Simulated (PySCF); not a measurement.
Gas-phase reaction: (CH₃)₂SiCl₂ + C₃H₈ = CH₃SiHCl₂ + C₄H₁₀ (n-butane)

Method: PySCF energies (xtb for GFN2) plus ideal-gas RRHO corrections (1 bar). S°(298 K) at PBE0/def2-TZVP differs from the NASA 1993 table for C₄H₁₀ (n-butane) (-9 J/mol/K); whether the harmonic model or the table's entry is off was not settled. † marks an energy on the PBE0/def2-TZVP geometry and frequencies; other levels use their own. MP2 and CCSD(T) freeze the core. 6-31G* has spherical d functions here. All species are closed-shell singlets. B3LYP is the form with VWN-RPA correlation. MP2 isn't extrapolated to the basis-set limit; its ΔH°(298 K) is 45.8 kJ in def2-SVP and 55.2 kJ in def2-TZVPP. CCSD(T) isn't extrapolated to the basis-set limit. The harmonic model lacks anharmonicity and excited electronic states, which grow with temperature; levels with a mode under 35 cm⁻¹ are left out. Internal rotation in (CH₃)₂SiCl₂, C₃H₈, CH₃SiHCl₂, C₄H₁₀ (n-butane) is treated as a harmonic vibration of one conformer, which makes the entropy rough.

ΔH° and ΔS° at 298 K: B3LYP/6-31G* 47 kJ, 2 J/K; CCSD(T)/def2-SVP† 42 kJ, 2 J/K; GFN2-xTB -33 kJ, -4 J/K; MP2/def2-SVP† 46 kJ, 2 J/K; PBE/def2-SVP 47 kJ, 1 J/K.

With the heat capacities included, give log10 K (1 bar) at 1200, 1400, 1600, 1800, 2500 K from B3LYP/6-31G*, CCSD(T)/def2-SVP†, GFN2-xTB, MP2/def2-SVP†, PBE/def2-SVP.


```tsv
T (K)	B3LYP/6-31G*	CCSD(T)/def2-SVP†	GFN2-xTB	MP2/def2-SVP†	PBE/def2-SVP
1200	-2.1	-1.9	1.1	-2.0	-2.2
1400	-1.8	-1.6	0.9	-1.8	-1.9
1600	-1.6	-1.4	0.8	-1.6	-1.7
1800	-1.4	-1.3	0.7	-1.4	-1.5
2500	-1.0	-1.0	0.4	-1.0	-1.1
```
